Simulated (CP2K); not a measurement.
Band structure of InTe3Mo3 (P1, 14 atoms in the cell).

```yaml
crystal:
  lattice:
    - [9.60166, 0.00000, 0.00000]
    - [0.00000, 4.59261, 0.00000]
    - [-4.79939, 0.00000, 8.31785]
  atoms:
    - { symbol: In, position: [0.66886, 0.73955, 0.33777] }
    - { symbol: In, position: [0.33601, 0.24177, 0.66660] }
    - { symbol: Te, position: [0.30156, 0.74517, 0.36459] }
    - { symbol: Te, position: [0.70218, 0.25250, 0.63840] }
    - { symbol: Te, position: [0.06558, 0.76625, 0.69123] }
    - { symbol: Te, position: [0.93532, 0.26034, 0.30639] }
    - { symbol: Te, position: [0.62845, 0.74735, 0.93878] }
    - { symbol: Te, position: [0.36324, 0.26044, 0.05854] }
    - { symbol: Mo, position: [0.17091, 0.72790, 0.02332] }
    - { symbol: Mo, position: [0.83008, 0.25400, 0.97459] }
    - { symbol: Mo, position: [0.85710, 0.74968, 0.83388] }
    - { symbol: Mo, position: [0.14822, 0.25490, 0.17224] }
    - { symbol: Mo, position: [0.96864, 0.74965, 0.13745] }
    - { symbol: Mo, position: [0.02383, 0.25048, 0.85623] }
```

Method of the run: CP2K with LDA (Pade form), GPW, DZVP-MOLOPT-SR-GTH basis, GTH-PADE potentials (GTH_POTENTIALS).

Settings: CUTOFF = 500 Ry; REL_CUTOFF = 40 Ry; SMEAR/METHOD = FERMI_DIRAC; ELECTRONIC_TEMPERATURE = 1160.45 K; KPOINTS/SCHEME = MONKHORST-PACK 2 4 2; GAMMA_CENTERED = T; XC_FUNCTIONAL = PADE; In/BASIS_SET = DZVP-MOLOPT-SR-GTH; In/POTENTIAL = GTH-PADE-q13; Te/BASIS_SET = DZVP-MOLOPT-SR-GTH; Te/POTENTIAL = GTH-PADE-q6; Mo/BASIS_SET = DZVP-MOLOPT-SR-GTH; Mo/POTENTIAL = GTH-PADE-q14; METHOD = GPW.

The starting cell comes from a database of computed structures (which also holds hypothetical and non-ambient phases and stackings), without a prior relaxation at this level. Its atoms were displaced at random from the sites of space group no. 11. Spin-orbit coupling is off. Spin polarisation is off. Values carry the incompleteness of an atom-centred basis.

Levels in eV from the Fermi level, bands 70 to 75:
```json
[
 {"point": "Γ", "70": "-1.28", "71": "-1.17", "72": "-1.06", "73": "-0.91", "74": "0.21", "75": "0.33"},
 {"point": "Y", "70": "-1.00", "71": "-0.93", "72": "-0.78", "73": "-0.70", "74": "0.21", "75": "0.35"},
 {"point": "H", "70": "-1.06", "71": "-0.91", "72": "-0.77", "73": "-0.65", "74": "0.20", "75": "0.33"},
 {"point": "C", "70": "-1.07", "71": "-0.95", "72": "-0.81", "73": "-0.60", "74": "0.22", "75": "0.30"},
 {"point": "E", "70": "-1.74", "71": "-1.54", "72": "-1.39", "73": "-0.01", "74": "0.32", "75": "0.61"},
 {"point": "M1", "70": "-1.69", "71": "-1.49", "72": "-1.39", "73": "0.01", "74": "0.37", "75": "0.49"},
 {"point": "A", "70": "-1.65", "71": "-1.58", "72": "-1.49", "73": "0.00", "74": "0.26", "75": "0.59"},
 {"point": "X", "70": "-0.97", "71": "-0.96", "72": "-0.87", "73": "-0.64", "74": "0.16", "75": "0.37"},
 {"point": "D", "70": "-1.69", "71": "-1.54", "72": "-1.40", "73": "-0.01", "74": "0.30", "75": "0.59"}
]
```

Bands cross the Fermi level along this path, so the cell is metallic at this level.

Higher empty bands are left out: an atom-centred basis made for the valence describes them poorly.
